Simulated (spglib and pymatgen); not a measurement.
Simulated powder pattern, Co Kα, λ = 1.79026 Å (kinematic, ideal powder, no thermal factors, no anomalous dispersion; the 14 strongest lines at most, above 1 %, up to 2θ = 90°):

```
2θ (°)  I/Imax (%)
------  ----------
15.26           83
25.54           27
28.88          100
29.44           72
30.79           40
31.30           58
32.19           45
33.54           27
35.10           33
35.39           62
35.52           40
35.76           91
37.10           32
39.63           69
```

Question: Pick the candidate that matches the pattern.
A. SrCu2Se2(ClO3)2, P2₁ (No. 4), a = 7.2584 Å, b = 7.3154 Å, c = 8.1732 Å, α = γ = 90.00°, β = 96.05°
B. Sr2CuSe2(ClO3)2, P2₁/c (No. 14), a = 5.2687 Å, b = 6.6179 Å, c = 13.5283 Å, α = γ = 90.00°, β = 111.46°
C. NaCu2H2(SeO5)2, C2/m (No. 12), a = 9.4209 Å, b = 6.3622 Å, c = 7.9261 Å, α = γ = 90.00°, β = 120.96°
D. Sr2CuH2(SeO3)4, P-1 (No. 2), a = 5.3828 Å, b = 7.2898 Å, c = 9.2112 Å, α = 68.10°, β = 75.43°, γ = 80.55°

Answer: D, Sr2CuH2(SeO3)4, P-1 (No. 2), a = 5.3828 Å, b = 7.2898 Å, c = 9.2112 Å, α = 68.10°, β = 75.43°, γ = 80.55°

Other candidates: Sr2CuSe2(ClO3)2, DFT-relaxed, Materials Project mp-1193439; SrCu2Se2(ClO3)2, DFT-relaxed, Materials Project mp-1193551; NaCu2H2(SeO5)2, DFT-relaxed, Materials Project mp-722515.

Coordinates from mp-1191497 of the Materials Project (computed, not measured). Analysis: spglib and pymatgen, 0.01 Å.
